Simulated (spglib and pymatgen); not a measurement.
**ZrRu₂ in P6₃/mmc**

```cif
data_Ru8Zr4
_chemical_formula_sum 'Zr4 Ru8'
_space_group_name_H-M_alt 'P63/mmc'
_space_group_IT_number 194
_space_group_name_Hall '-P 6c 2c'
_cell_length_a 5.14560
_cell_length_b 5.14560
_cell_length_c 8.57673
_cell_angle_alpha 90.000
_cell_angle_beta 90.000
_cell_angle_gamma 120.000
loop_
_atom_site_label
_atom_site_type_symbol
_atom_site_symmetry_multiplicity
_atom_site_Wyckoff_symbol
_atom_site_fract_x
_atom_site_fract_y
_atom_site_fract_z
_atom_site_occupancy
Zr1 Zr 4 f 0.33333 0.66667 0.06763 1
Ru1 Ru 6 h 0.34375 0.17188 0.25000 1
Ru2 Ru 2 a 0.00000 0.00000 0.00000 1
```

Problem. How many optical modes are there at Γ, of which symmetry, and which show in IR and Raman spectra?

Solution. Point group 6/mmm, 12 atoms in the primitive cell, 36 modes. Γ = 2A1g + A2g + 2B1g + 2E1g + 3E2g + 3A2u + B1u + 3B2u + 4E1u + 3E2u. Acoustic: A2u + E1u. IR active: 2A2u + 3E1u. Raman active: 2A1g + 2E1g + 3E2g. Silent: A2g + 2B1g + B1u + 3B2u + 3E2u. (Labels as in phonopy's character tables, standard setting.)

Problem. Can this crystal be polar, piezoelectric or chiral, and how many independent tensor components has it?

Solution. 
| Property | Result |
|---|---|
| Point group | 6/mmm |
| Centre of inversion | yes |
| Chiral (Sohncke) group | no |
| Spontaneous polarisation | forbidden |
| Dielectric tensor | 2 independent; non-zero ε11, ε22, ε33 |
| Piezoelectric tensor | all zero |
| Elastic tensor | 5 independent; non-zero C11, C12, C13, C22, C23, C33, C44, C55, C66 |

(Cartesian frame: a along x, b in the xy plane; Voigt indices.)

Coordinates from mp-569979 of the Materials Project (computed, not measured). By spglib and pymatgen, symprec 0.01 Å.
